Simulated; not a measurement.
This concerns the energy change from cell B to cell A (net 1 Si added, other atoms rearranged). Reaction: cell B + Si (diamond) → cell A. Negative: the products are lower in energy.

Cell A: a cell of composition Si41, 2.29 g/cm³, strained in plane, with a, b and their angle held at those of Si (diamond, Fd-3m); spin state with PBE: run without spin, k-point mesh 4×3×2.
```
CELL_PARAMETERS angstrom
      5.46986    -0.00010     0.03772
     -0.00015     8.64870     0.04361
      0.12060     0.08819    17.62148
ATOMIC_POSITIONS crystal
  Si 0.25105 0.59421 0.17502
  Si 0.28571 0.99331 0.27259
  Si 0.27733 0.79749 0.46423
  Si 0.50610 0.40127 0.12518
  Si 0.50789 0.59007 0.41905
  Si 0.80254 0.89983 0.12520
  Si 0.77913 0.29467 0.21684
  Si 0.00785 0.68891 0.07275
  Si 0.05232 0.09507 0.17378
  Si 0.02365 0.88583 0.36578
  Si 0.01123 0.29504 0.47958
  Si 0.65918 0.54828 0.02371
  Si 0.75926 0.69201 0.31945
  Si 0.79574 0.09810 0.41051
  Si 0.01018 0.49196 0.27384
  Si 0.30678 0.18981 0.07200
  Si 0.25572 0.39302 0.37227
  Si 0.65965 0.04687 0.02296
  Si 0.52128 0.79405 0.21751
  Si 0.52029 0.20092 0.31899
  Si 0.05939 0.40922 0.67840
  Si 0.03279 0.00376 0.77283
  Si 0.01264 0.19168 0.97418
  Si 0.80951 0.60334 0.62656
  Si 0.81203 0.40558 0.92210
  Si 0.52506 0.11227 0.63188
  Si 0.55704 0.70350 0.72597
  Si 0.30995 0.31698 0.57532
  Si 0.29493 0.89989 0.67877
  Si 0.26552 0.10074 0.87222
  Si 0.31085 0.69189 0.97487
  Si 0.66412 0.45382 0.52413
  Si 0.53938 0.30252 0.83046
  Si 0.51566 0.90399 0.92076
  Si 0.30841 0.50373 0.77502
  Si 0.05075 0.80738 0.57887
  Si 0.06633 0.60176 0.87299
  Si 0.85250 0.04393 0.54957
  Si 0.79036 0.21053 0.72771
  Si 0.79711 0.80196 0.82801
  Si 0.44341 0.04263 0.48755
```

Cell B: a cell of composition Si40, 2.26 g/cm³, strained in plane, with a, b and their angle held at those of Si (diamond, Fd-3m); spin state with PBE: run without spin, k-point mesh 4×3×2.
```yaml
crystal:
  lattice:
    - [5.46999, 0.00000, 0.00000]
    - [0.00000, 8.64881, 0.00000]
    - [0.00000, 0.00000, 17.43867]
  atoms:
    - { symbol: Si, position: [0.26819, 0.59963, 0.17749] }
    - { symbol: Si, position: [0.30937, 0.00000, 0.27499] }
    - { symbol: Si, position: [0.31491, 0.80813, 0.47552] }
    - { symbol: Si, position: [0.51723, 0.40295, 0.12826] }
    - { symbol: Si, position: [0.51722, 0.59705, 0.42173] }
    - { symbol: Si, position: [0.81611, 0.90295, 0.12826] }
    - { symbol: Si, position: [0.78917, 0.29853, 0.22276] }
    - { symbol: Si, position: [0.01842, 0.69186, 0.07446] }
    - { symbol: Si, position: [0.06514, 0.09964, 0.17749] }
    - { symbol: Si, position: [0.06513, 0.90036, 0.37250] }
    - { symbol: Si, position: [0.01841, 0.30814, 0.47552] }
    - { symbol: Si, position: [0.66668, 0.54696, 0.02499] }
    - { symbol: Si, position: [0.78917, 0.70147, 0.32723] }
    - { symbol: Si, position: [0.81610, 0.09705, 0.42173] }
    - { symbol: Si, position: [0.02396, 0.50000, 0.27499] }
    - { symbol: Si, position: [0.31493, 0.19186, 0.07446] }
    - { symbol: Si, position: [0.26819, 0.40036, 0.37250] }
    - { symbol: Si, position: [0.66668, 0.04696, 0.02499] }
    - { symbol: Si, position: [0.54416, 0.79853, 0.22275] }
    - { symbol: Si, position: [0.54416, 0.20147, 0.32723] }
    - { symbol: Si, position: [0.06514, 0.40037, 0.67749] }
    - { symbol: Si, position: [0.02396, 0.00000, 0.77499] }
    - { symbol: Si, position: [0.01843, 0.19187, 0.97552] }
    - { symbol: Si, position: [0.81610, 0.59705, 0.62826] }
    - { symbol: Si, position: [0.81611, 0.40295, 0.92173] }
    - { symbol: Si, position: [0.51722, 0.09705, 0.62826] }
    - { symbol: Si, position: [0.54416, 0.70147, 0.72276] }
    - { symbol: Si, position: [0.31491, 0.30814, 0.57446] }
    - { symbol: Si, position: [0.26819, 0.90036, 0.67749] }
    - { symbol: Si, position: [0.26820, 0.09964, 0.87250] }
    - { symbol: Si, position: [0.31493, 0.69186, 0.97552] }
    - { symbol: Si, position: [0.66666, 0.45304, 0.52499] }
    - { symbol: Si, position: [0.54416, 0.29853, 0.82723] }
    - { symbol: Si, position: [0.51723, 0.90295, 0.92173] }
    - { symbol: Si, position: [0.30937, 0.50000, 0.77499] }
    - { symbol: Si, position: [0.01841, 0.80814, 0.57446] }
    - { symbol: Si, position: [0.06515, 0.59964, 0.87250] }
    - { symbol: Si, position: [0.66666, 0.95304, 0.52499] }
    - { symbol: Si, position: [0.78917, 0.20147, 0.72275] }
    - { symbol: Si, position: [0.78918, 0.79853, 0.82723] }
```

Reference: Si (diamond, Fd-3m), 2 atoms in the cell, the relaxed perfect crystal repeated, atoms not moved again, k-point mesh 4×3×25 on the run's own vectors.

All numbers come from an electronic-structure code, plane waves with PAW, the program's default PAW set, cutoff 420 eV, 500 eV for r2SCAN. The structures are at rest with PBE, within the held lattices; other levels are single points on them. HSE06 runs on coarser k-point meshes, mended by the PBE difference between the two meshes. Neutral cells; Fermi-Dirac smearing of at most 0.05 eV in the solids, energies taken to zero width. The lattices are those relaxed with PBE or held as stated, so at other levels the solids can be strained, which adds to the spread. Larger cells are relaxed from a start prepared with the learned potential CHGNet, on a coarser mesh till forces fall under 0.03 eV/Å, which some starts already meet. A dispersion term (D3(BJ), or D4 for r2SCAN) was computed beside these levels and is taken off wherever the name lacks it. The PAW files were made for PBE and serve at the other functionals too. Space groups of crystals are read within 0.01 Å. No zero-point or thermal terms. Cells are local rest points, mostly with their start's symmetry. No correction for cell size. Cell B has symmetry Pcca within 0.02 Å and got no random move, so less symmetric positions, which may lie lower, weren't tried.

Q: What value does r2SCAN give?

A: 2.50 eV, for cell B + Si (diamond) → cell A.

Q: How does the value move with the functional?

A: 
```
Level  value (eV)  less r2SCAN
-----  ----------  -----------
PBE          2.11        -0.39
HSE06        2.56         0.06
```

The levels shown span 0.45 eV, from PBE (2.11) to HSE06 (2.56).
